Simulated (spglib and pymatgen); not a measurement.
Space group P6₃cm (No. 185); a = b = 6.136 Å, c = 11.429 Å, α = β = 90.00°, γ = 120.00°

| atom | site | symmetry | x | y | z |
|---|---|---|---|---|---|
| Dy | 2a | 3.m | 0.0000 | 0.0000 | 0.2837 |
| Dy | 4b | 3.. | 0.3333 | 0.6667 | 0.2388 |
| Mn | 6c | ..m | 0.3336 | 0.3336 | 0.5079 |
| O | 6c | ..m | 0.3064 | 0.3064 | 0.6713 |
| O | 6c | ..m | 0.3596 | 0.3596 | 0.3447 |
| O | 2a | 3.m | 0.0000 | 0.0000 | 0.4856 |
| O | 4b | 3.. | 0.3333 | 0.6667 | 0.0267 |

List the spots of the zero-order Laue zone for the beam along [112].

one of each Friedel pair, out to 0.88 1/Å (kinematic intensities, thin crystal, no double diffraction; above 0.5 % of the strongest):

| hkl | g (1/Å) | d (Å) | I (%) |
|---|---|---|---|
| 1 1 -1 | 0.337 | 2.963 | 21 |
| 3 -3 0 | 0.565 | 1.771 | 100 |
| 4 -2 -1 | 0.658 | 1.520 | 6.3 |
| 2 -4 1 | 0.658 | 1.520 | 6.3 |
| 2 2 -2 | 0.675 | 1.482 | 13 |
| 5 -1 -2 | 0.880 | 1.136 | 8.0 |
| 1 -5 2 | 0.880 | 1.136 | 8.0 |

The structure is the DFT-relaxed one (GGA, GGA+U or r2SCAN) of Materials Project entry mp-542479. Analysis: spglib and pymatgen, 0.01 Å.
